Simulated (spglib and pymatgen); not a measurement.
Film: TcAgO4, I4₁/a, origin choice 1 (No. 88), a = b = 5.2889 Å, c = 11.5144 Å, α = β = γ = 90.00°.

Substrate: Cu, Fm-3m (No. 225), a = b = c = 3.5774 Å, α = β = γ = 90.00°; face (111).

Q: Find a small coincidence cell for low-index faces of TcAgO4 on Cu (111), and its misfit.

A: One answer among several that fit: lattice matching after Zur and McGill, cells up to 250 Å², about 3 % in length and 1 % in angle, strain as put on the film; geometry alone, chemistry at the interface ignored.

```tsv
film face	film meshes	substrate meshes	area (Å²)	side 1 (Å)	side 2 (Å)	angle (°)	strain 1 (%)	strain 2 (%)
(001)	3	15	83.1	7.59	11.59	70.9	+1.5	-2.0
(100)	4	42	232.8	15.18	15.39	85.3	-2.9	-1.6
(110)	3	23	127.5	6.69	19.10	85.7	-2.5	+1.2
(101)	4	23	127.5	6.69	19.10	85.7	-2.5	-2.4
```

Cu: Structure: Materials Project mp-30, relaxed with DFT.

The structure is the DFT-relaxed one (GGA, GGA+U or r2SCAN) of Materials Project entry mp-7206. (spglib and pymatgen; tolerance 0.01 Å.)
